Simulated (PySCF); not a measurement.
C₃H₈O. Atoms are numbered in the order given.

```xyz
12

C     -1.0759     0.9297    -0.1854
C      0.0048    -0.1435    -0.3358
C      1.3932     0.3748     0.0195
O     -0.2465    -1.2545     0.5223
H     -0.8834     1.7990    -0.8471
H     -1.1158     1.2872     0.8641
H     -2.0774     0.5278    -0.4493
H      0.0211    -0.4771    -1.4061
H      1.4090     0.7312     1.0700
H      2.1417    -0.4358    -0.0778
H      1.6886     1.2117    -0.6433
H     -1.1446    -1.5742     0.3211
```

Geometry optimised at PBE-D3(BJ)/def2-SVP. The values are those of a single conformer.

All values below come from PySCF with HF/def2-TZVP.

The molecule is in vacuum.

Computed frontier levels, gap, dipole moment and polarisability:
```yaml
highest_occupied_level: -11.82 eV
lowest_empty_level: 3.49 eV
orbital_gap: 15.32 eV
dipole_moment: 0.364 e·Å
quadrupole, principal values (traceless, Buckingham form, about the centre of nuclear charge): -4.49, -0.47, 4.96 D·Å
mean_static_polarisability: 41.4 bohr³ (6.13 Å³)
polarisability_principal_values: 38.5, 41.4, 44.2 bohr³
```
